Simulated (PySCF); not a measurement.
Gas-phase reaction: 3 H₂SiO + SiN + 2 H₂SiNH → 2 c-Si₃H₆ + 3 NO

Method: PySCF energies (xtb for GFN2) plus ideal-gas RRHO corrections (1 bar). † marks an energy on the PBE0/def2-TZVP geometry and frequencies; other levels use their own. Open shells (unrestricted): SiN (multiplicity 2), NO (multiplicity 2); the rest are closed-shell singlets. GFN2 has no spin-polarisation term. Spin-orbit splitting is ignored; it lowers the true energy and changes the entropy of NO. B3LYP is the form with VWN-RPA correlation. H₂SiO, H₂SiNH, c-Si₃H₆: computed as isolated molecules; such fragments, hydroxides, amides, oligomers or adducts are transient or little studied in the gas.

B3LYP/def2-TZVP† gives ΔH°(298 K) = 276 kJ.

**Question.** What do GFN2-xTB, ωB97M-V/def2-TZVP†, M06-2X/def2-TZVP† give?

**Answer.** GFN2-xTB: 1844 kJ; ωB97M-V/def2-TZVP†: 239 kJ; M06-2X/def2-TZVP†: 247 kJ. For scale, ΔH°(298 K) is 276 kJ at this level, 239 kJ at ωB97M-V/def2-TZVP†, and runs from -41 to 1844 kJ over the 13 levels computed.
